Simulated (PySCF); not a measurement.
Input for PySCF: R-HF/STO-3G on C3H6OSi (SMILES [SiH3]C1=COC1).

```python
from pyscf import gto, scf, dft, mp
from pyscf.data.elements import chemcore

mol = gto.M(
    atom='''
    Si    1.72913599    0.08300951   -0.17058071
    C    -0.10356722    0.06915529   -0.07179093
    C    -1.11513493    0.68566428   -0.70673633
    O    -2.19164798    0.13850070   -0.05249534
    C    -1.19354024   -0.61718972    0.73624961
    H     2.13231785    1.03098937   -1.23523217
    H     2.33715792    0.50615605    1.11514034
    H     2.26377952   -1.26404453   -0.48889233
    H    -1.25705789    1.40847038   -1.49871685
    H    -1.27297854   -0.35347830    1.79023504
    H    -1.32846448   -1.68723303    0.58281966
    ''',
    basis='sto-3g',
    charge=0, spin=0, verbose=3, max_memory=1800)
mf = scf.RHF(mol)
mf.conv_tol = 1e-8
mf.max_cycle = 100
mf.kernel()
if not mf.converged:
    mf = mf.newton().run(mf.mo_coeff, mf.mo_occ)
```

It printed:

```
converged SCF energy = -475.085093515402
```

The run converged.

Cost: about 0.28 core-seconds (a rough figure).
